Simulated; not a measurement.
Input file for the program: U-PBE/cc-pV(T+d)Z on SiF, 2S+1 = 2, a point of a bond scan (R = 3.723 Å). Files ending in .json are basis or fitting sets from the Basis Set Exchange.

Input for the program:
```yaml
crystal:
  periodic: [false, false, false]
  atoms:
    - {symbol: Si, position_ang: [-0.00000000, -0.00000000, -0.63347173]}
    - {symbol: F, position_ang: [0.00000000, 0.00000000, 3.08993433]}
basis:
  gaussian:
    orbitals: cc-pV_T+d_Z.json
hamiltonian:
  xc: {name: PBE}
magnetization: {spin_polarized: true, initial_magnetization: 1}
```

It printed:

```
WARN dft: RAYON_NUM_THREADS=1 ignored (pool sized by the plan → 1); use --threads N
Functional definition: PBE
integrals: 0.01 GiB planned
444 factors; their error is unknown
mean field: 0.13 GiB planned
mean field evaluation 1: about -10575.8551 eV, gradient 4.0e1 eV
mean field evaluation 2: about -10213.0280 eV, gradient 1.3e2 eV
mean field evaluation 4: about -10476.4827 eV, gradient 1.1e2 eV
mean field evaluation 8: about -10455.8223 eV, gradient 9.8e1 eV
mean field evaluation 16: about -10583.2790 eV, gradient 2.5e0 eV
mean field evaluation 32: about -10583.3320 eV, gradient 7.6e-6 eV
mean field evaluation 64: about -10583.3230 eV, gradient 8.4e-3 eV
mean field evaluation 96: about -10583.3207 eV, gradient 4.4e-1 eV
mean field evaluation 128: about -10583.3320 eV, gradient 1.6e-4 eV
mean field evaluation 160: about -10575.0450 eV, gradient 3.5e1 eV
mean field evaluation 192: about -10583.2928 eV, gradient 2.6e0 eV
mean field evaluation 224: about -10581.6569 eV, gradient 4.4e0 eV
mean field -10583.33198409 eV, -388.9302767752 hartree, gradient 7.6e-6 eV, S^2 1.239422; 6 other end points of the search recorded, 0 dependent functions left out
reference -10583.33200948 eV, -388.9302777084 hartree; 12, 11 occupied and 57, 58 virtual orbitals, 444 factors
Total energy: -10583.33200948 eV, -388.9302777084 hartree
```

The calculation finished and met its thresholds. Its determinant has ⟨S²⟩ = 1.24, a mixture of spin states.

Cost: about 7 core-seconds (a rough figure).
